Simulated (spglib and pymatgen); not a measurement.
Space group Cmcm (No. 63); a = 13.0122 Å, b = 7.6241 Å, c = 9.5175 Å, α = 90.00°, β = 90.00°, γ = 90.00°

```csv
atom,site,symmetry,x,y,z
Sm,8g,..m,0.3385,0.3331,0.2500
Al,4c,m2m,0.0000,0.1312,0.2500
Al,16h,1,0.1665,0.1691,0.0730
Al,8f,m..,0.0000,0.6660,0.0449
Al,8g,..m,0.1040,0.4439,0.2500
Rh,8e,2..,0.3283,0.0000,0.0000
Rh,4a,2/m..,0.0000,0.0000,0.0000
```

**Question.** Do the factor-group analysis of the Γ-point phonons.

**Answer.** Point group mmm, 28 atoms in the primitive cell, 84 modes. Γ = 11Ag + 11B1g + 8B2g + 9B3g + 8Au + 12B1u + 14B2u + 11B3u. Acoustic: B1u + B2u + B3u. IR active: 11B1u + 13B2u + 10B3u. Raman active: 11Ag + 11B1g + 8B2g + 9B3g. Silent: 8Au. (Labels as in phonopy's character tables, standard setting.)

Structure: Materials Project mp-1208905, relaxed with DFT. By spglib and pymatgen, symprec 0.01 Å.
